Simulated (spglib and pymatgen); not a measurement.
Rb$_{3}$TaS$_{4}$: a form to analyse

Space group Pnma (No. 62); a = 9.6476 Å, b = 11.1278 Å, c = 9.7401 Å, α = 90.00°, β = 90.00°, γ = 90.00°

```csv
atom,site,symmetry,x,y,z
Rb,8d,1,0.0535,0.0425,0.2888
Rb,4c,.m.,0.1411,0.7500,0.0798
Ta,4c,.m.,0.2825,0.2500,0.0138
S,4c,.m.,0.3026,0.2500,0.2466
S,4c,.m.,0.0010,0.7500,0.4197
S,8d,1,0.1673,0.0810,0.9491
```

Compute the powder pattern for Cu Kα radiation (λ = 1.54184 Å).

Simulated powder pattern, Cu Kα, λ = 1.54184 Å (kinematic, ideal powder, no thermal factors, no anomalous dispersion; the 30 strongest lines at most, above 1 %, up to 2θ = 90°):

```
2θ (°)  d (Å)  I/Imax (%)    hkl
------  -----  ----------  -----
15.18   5.836         100  (111)
15.93   5.564          25  (020)
20.06   4.426          19  (210)
20.55   4.323          12  (201)
24.29   3.665          82  (022)
24.42   3.645          63  (220)
26.00   3.427          54  (202)
26.01   3.426          24  (122)
27.23   3.275          12  (212)
28.64   3.117          16  (013)
30.13   2.966          36  (113)
30.35   2.945          36  (311)
30.40   2.940          48  (230)
31.79   2.815          20  (231)
32.18   2.782          31  (040)
33.27   2.693          14  (123)
37.08   2.424          18  (223)
38.17   2.358          13  (331)
38.18   2.357          12  (410)
38.45   2.341          11  (401)
41.82   2.160          13  (242)
44.76   2.025          21  (224)
46.69   1.945          14  (333)
48.36   1.882          11  (115)
48.76   1.867          19  (432)
50.62   1.803          11  (153)
50.76   1.799          11  (351)
50.96   1.792          11  (521)
54.01   1.698          13  (135)
54.42   1.686          11  (531)
```

Coordinates from mp-17220 of the Materials Project (computed, not measured). By spglib and pymatgen, symprec 0.01 Å.
